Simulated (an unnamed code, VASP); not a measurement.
# Cross-check of NaI between VASP and the unnamed code, part 2 of 2

One calculation is typed for both programs; each brings its own data sets and cutoff. How far apart do they land? The cell is taken from a series of VASP runs on this material, whose earlier steps may have relaxed, scaled or displaced it; both programs get it as it stands.

VASP 6.6.1 and the unnamed code.

So far. Step 4 (Side by side): The walks stopped with -0.04 GPa left in the unnamed code and -0.03 GPa in VASP; each walk ends within a tolerance, so the volume difference is uncertain by about these residues over the bulk modulus, most in soft cells.

## (6) VASP: band structure, HSE06, spin-orbit coupling

Level of this step: HSE06, spin-orbit coupling; plane waves and PAW (I, Na_pv) (VASP).

The same cell, functional, mesh and smearing now go to VASP, with its own data sets and cutoff.

The run reads the wave functions of an earlier VASP run, which isn't shown here.

INCAR

```
SYSTEM = NaI
PREC = Accurate
ENCUT = 350
EDIFF = 1E-06
NELM = 100
ISMEAR = 0
SIGMA = 0.03
LREAL = .FALSE.
ALGO = Normal
LHFCALC = .TRUE.
AEXX = 0.25
GGA = PE
HFSCREEN = 0.2
LASPH = .TRUE.
LNONCOLLINEAR = .TRUE.
MAGMOM = 0 0 0 0 0 0
NBANDS = 26
GGA_COMPAT = .FALSE.
LSORBIT = .TRUE.
PRECFOCK = Fast
LORBIT = 11
LWAVE = .FALSE.
LCHARG = .FALSE.
KPAR = 4
```

POSCAR

```
NaI
1.0
    0.0000000000      3.2364000000      3.2364000000
    3.2364000000      0.0000000000      3.2364000000
    3.2364000000      3.2364000000      0.0000000000
I Na
1 1
Direct
    0.5000000000      0.5000000000      0.5000000000
    0.0000000000      0.0000000000      0.0000000000
```

KPOINTS

```
Automatic mesh
0
Gamma
4 4 4
0 0 0
```

KPOINTS_OPT

```
Line mode
10
Line-mode
Reciprocal
  0.00000000   0.00000000   0.00000000 GAMMA
  0.50000000   0.00000000   0.50000000 X

  0.50000000   0.00000000   0.50000000 X
  0.50000000   0.25000000   0.75000000 W

  0.50000000   0.25000000   0.75000000 W
  0.37500000   0.37500000   0.75000000 K

  0.37500000   0.37500000   0.75000000 K
  0.00000000   0.00000000   0.00000000 GAMMA

  0.00000000   0.00000000   0.00000000 GAMMA
  0.50000000   0.50000000   0.50000000 L

  0.50000000   0.50000000   0.50000000 L
  0.62500000   0.25000000   0.62500000 U

  0.62500000   0.25000000   0.62500000 U
  0.50000000   0.25000000   0.75000000 W

  0.50000000   0.25000000   0.75000000 W
  0.50000000   0.50000000   0.50000000 L

  0.50000000   0.50000000   0.50000000 L
  0.37500000   0.37500000   0.75000000 K

  0.62500000   0.25000000   0.62500000 U
  0.50000000   0.00000000   0.50000000 X
```

PAW data sets: I and Na_pv (PBE family, release 64).

Command:

```sh
$ mpirun -np 4 vasp_ncl
```

Numbers of over 12 decimals in the logs are rounded to 6 here.

The log of the run:

```text
[banner, memory and clock lines left out]
running    4 mpi-ranks, on    1 nodes
[...]
LDA part: xc-table for (Slater+PW92), standard interpolation
 found WAVECAR, reading the header
 POSCAR, INCAR and KPOINTS ok, starting setup
[...]
reading WAVECAR
 the WAVECAR file was read successfully
 initial charge from wavefunction
 entering main loop
       N       E                     dE             d eps       ncg     rms          rms(c)
DAV:   1    -0.638674305860E+01   -0.63867E+01   -0.70479E-01   450   0.846E+00    0.424E+00
DAV:   2    -0.638924930931E+01   -0.25063E-02   -0.40028E-02   470   0.309E+00    0.289E+00
DAV:   3    -0.638721742082E+01    0.20319E-02   -0.33588E-03   564   0.862E-01    0.178E+00
DAV:   4    -0.638676500127E+01    0.45242E-03   -0.49126E-04   498   0.300E-01    0.106E+00
[...]
DAV:   9    -0.638664102860E+01   -0.22578E-05   -0.16815E-06   456   0.995E-03    0.732E-02
DAV:  10    -0.638664273919E+01   -0.17106E-05   -0.65196E-07   370   0.654E-03    0.424E-02
DAV:  11    -0.638664372638E+01   -0.98720E-06   -0.40299E-07   348   0.490E-03
   1 F= -.63866437E+01 E0= -.63866437E+01  d E =-.110057E-14  mag=    -0.0000     0.0000     0.0000
 Start KPOINTS_OPT (optional k-point list driver)
k-point batch [1-8\100]
       N       E                     dE             ncg
DAV:   1    -0.416674660514E+03   -0.12293E+04      448
DAV:   2    -0.130351752739E+04   -0.88684E+03      450
DAV:   3    -0.139186636413E+04   -0.88349E+02      546
DAV:   4    -0.139482490611E+04   -0.29585E+01      496
DAV:   5    -0.139489053080E+04   -0.65625E-01      550
DAV:   6    -0.139489182984E+04   -0.12990E-02      510
DAV:   7    -0.139489186684E+04   -0.37002E-04      582
DAV:   8    -0.139489186723E+04   -0.38730E-06      374
[...]
k-point batch [97-100\100]
       N       E                     dE             ncg
DAV:   1     0.118581894215E+04   -0.16436E+04      232
DAV:   2     0.778761263537E+03   -0.40706E+03      216
DAV:   3     0.742289235889E+03   -0.36472E+02      280
DAV:   4     0.741056992171E+03   -0.12322E+01      280
DAV:   5     0.741033456339E+03   -0.23536E-01      286
DAV:   6     0.741033098902E+03   -0.35744E-03      286
DAV:   7     0.741033095130E+03   -0.37724E-05      282
DAV:   8     0.741033095072E+03   -0.58442E-07      196
```

Parts of OUTCAR (step 6):

```text
 POSITION                                       TOTAL-FORCE (eV/Angst)
 -----------------------------------------------------------------------------------
      3.23640      3.23640      3.23640         0.000000     -0.000000     -0.000000
      0.00000      0.00000      0.00000        -0.000000      0.000000      0.000000
 -----------------------------------------------------------------------------------
    total drift:                                0.000001      0.000003      0.000002

  FREE ENERGIE OF THE ION-ELECTRON SYSTEM (eV)
  ---------------------------------------------------
  free  energy   TOTEN  =        -6.3866437264 eV

  energy  without entropy=       -6.3866437264  energy(sigma->0) =       -6.38664373

 magnetization (x)
# of ion       s       p       d       tot
------------------------------------------
    1        0.000   0.000  -0.000   0.000
    2       -0.000   0.000   0.000   0.000
--------------------------------------------------
tot          0.000   0.000  -0.000   0.000

 magnetization (y)
# of ion       s       p       d       tot
------------------------------------------
    1       -0.000   0.000  -0.000  -0.000
    2        0.000   0.000   0.000   0.000
--------------------------------------------------
tot         -0.000   0.000  -0.000  -0.000

 magnetization (z)
# of ion       s       p       d       tot
------------------------------------------
    1       -0.000   0.000   0.000  -0.000
    2       -0.000  -0.000   0.000  -0.000
--------------------------------------------------
tot         -0.000  -0.000   0.000  -0.000

[... 3 further parts left out ...]
[key lines of the parts left out:]
E-fermi :   0.5871
```

## (7) Side by side

What differs besides the data sets and the points named for the pairs above, as far as they apply: spin-orbit coupling enters by fully relativistic files in the unnamed code and inside the spheres in VASP; exact exchange at q = 0 is treated differently, which shows on coarse meshes; VASP keeps PBE cores, the unnamed code makes them for the functional; the data sets hold 26 valence electrons in the unnamed code (fully relativistic PAW (standard-fr) files) and 14 in VASP; the cutoff is 420 eV in the unnamed code and 350 eV in VASP; VASP takes a coarser grid for exact exchange (PRECFOCK = Fast). Total energies have different zeros and are not compared.

Compared:

```tsv
quantity	unnamed code	VASP	difference
gap over the path points (eV)	4.332	4.321	+0.011
```

Levels at points of the path, from each program's valence-band top (eV; 6 filled, then empty):

```tsv
k (reciprocal lattice)	unnamed code	VASP
0.000 0.000 0.000	-1.15 -1.15 0.00 0.00 0.00 0.00 4.33 4.33 8.67 8.67 8.67 8.67	-1.08 -1.08 0.00 0.00 0.00 0.00 4.32 4.32 8.67 8.67 8.67 8.67
0.500 0.000 0.500	-2.59 -2.59 -1.37 -1.37 -0.86 -0.86 5.19 5.19 6.16 6.16 10.67 10.67	-2.55 -2.55 -1.34 -1.34 -0.86 -0.86 5.20 5.20 6.18 6.18 10.71 10.71
0.500 0.222 0.722	-2.36 -2.36 -1.61 -1.61 -1.18 -1.18 6.49 6.49 7.81 7.81 8.58 8.58	-2.31 -2.31 -1.60 -1.60 -1.18 -1.18 6.50 6.50 7.83 7.83 8.59 8.59
0.403 0.347 0.750	-2.42 -2.42 -1.67 -1.67 -0.93 -0.93 5.98 5.98 7.39 7.39 9.36 9.36	-2.37 -2.37 -1.66 -1.66 -0.92 -0.92 5.99 5.99 7.41 7.41 9.38 9.38
0.125 0.125 0.250	-1.64 -1.64 -0.64 -0.64 -0.17 -0.17 5.51 5.51 7.92 7.92 8.81 8.81	-1.58 -1.58 -0.63 -0.63 -0.17 -0.17 5.50 5.50 7.94 7.94 8.81 8.81
0.278 0.278 0.278	-2.09 -2.09 -0.78 -0.78 -0.20 -0.20 5.70 5.70 8.40 8.40 8.65 8.65	-2.05 -2.05 -0.75 -0.75 -0.20 -0.20 5.70 5.70 8.41 8.41 8.64 8.64
0.556 0.389 0.556	-2.66 -2.66 -1.25 -1.25 -0.59 -0.59 6.38 6.38 7.42 7.42 8.72 8.72	-2.62 -2.62 -1.22 -1.22 -0.58 -0.58 6.38 6.38 7.43 7.43 8.72 8.72
0.583 0.250 0.667	-2.41 -2.41 -1.66 -1.66 -0.97 -0.97 6.07 6.07 7.42 7.42 9.25 9.25	-2.36 -2.36 -1.65 -1.65 -0.96 -0.96 6.08 6.08 7.44 7.44 9.26 9.26
0.500 0.306 0.694	-2.38 -2.38 -1.63 -1.63 -1.04 -1.04 6.65 6.65 7.68 7.68 8.40 8.40	-2.33 -2.33 -1.62 -1.62 -1.03 -1.03 6.66 6.66 7.69 7.69 8.41 8.41
0.486 0.486 0.528	-2.80 -2.80 -0.99 -0.99 -0.35 -0.35 5.78 5.78 8.11 8.11 8.24 8.24	-2.76 -2.76 -0.95 -0.95 -0.35 -0.35 5.79 5.79 8.11 8.11 8.24 8.24
```

Among the levels compared at these points, filled levels agree within 68 meV and empty ones within 42 meV.

## (8) Summary of results

```json
{
 "difference in volume (relaxation of cell and atoms, LDA)": "0.22 %",
 "difference in gap over the path points (band structure, HSE06, spin-orbit coupling)": "0.011 eV"
}
```

The difference in volume is 0.22 % (relaxation of cell and atoms, LDA), within the 1.2 % picked in this series as the mark of a large difference, as far as the stopping tolerances let one tell. Such differences can come from data sets, numerical settings and the points named under the comparisons, not from the functional's error against experiment.

[Lines on the potential files, build, host, timing and source positions are cut from VASP's logs without a mark.]

[Logs are printed without paths, hosts, clocks, repeated set-up lines and the standing remarks that a program may print on its own settings, such as how far it seeks lower states.]

[Hosts, paths, dates, database ids (printed as entryN), source tags and the programs' standing remarks are cut or masked in the printed files.]
